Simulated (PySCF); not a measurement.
C3H12AlN, neutral, multiplicity 1. Atoms are numbered in the order given.

```xyz
17

Al     0.0000     0.0000     0.2464
C     -1.6966     0.9795     0.5796
H     -1.6945     2.0061     0.1682
H     -1.8831     1.0872     1.6638
H     -2.5846     0.4644     0.1682
C      1.6966     0.9795     0.5796
H      1.6945     2.0061     0.1682
H      2.5846     0.4644     0.1682
H      1.8831     1.0872     1.6638
C      0.0000    -1.9590     0.5796
H      0.0000    -2.1744     1.6638
H      0.8901    -2.4705     0.1682
H     -0.8901    -2.4705     0.1682
N      0.0000     0.0000    -1.8512
H      0.8243    -0.4759    -2.2257
H      0.0000     0.9518    -2.2257
H     -0.8243    -0.4759    -2.2257
```
Charge 0, spin multiplicity 1.

The structure is a stationary point at B3LYP-D3(BJ)/def2-SVP. The isomer is the one that the SMILES or the coordinates give; other isomers of the formula were not compared. The values are those of a single conformer.

The numbers are results of C-PCM-B3LYP/def2-SVP in PySCF, not measurements.

The values are the electrostatic part of the solvation free energy, E(continuum) − E(gas) at the gas-phase geometry, in a cavity of scaled van der Waals radii (PySCF's table); cavitation and dispersion terms are not included. A continuum can't describe solvent molecules that bind to the metal. In vacuum the orbital gap is 6.48 eV. The dipole moment in vacuum is 5.08 D.

Computed values in water (ε = 78.36), tetrahydrofuran (ε = 7.43), acetonitrile (ε = 35.69):
| solvent | ε | ΔG(elec) (kcal/mol) | dipole (D) | gap (eV) |
|---|---|---|---|---|
| water | 78.36 | -9.8 | 6.24 | 7.51 |
| tetrahydrofuran | 7.43 | -8.4 | 6.07 | 7.41 |
| acetonitrile | 35.69 | -9.6 | 6.22 | 7.49 |
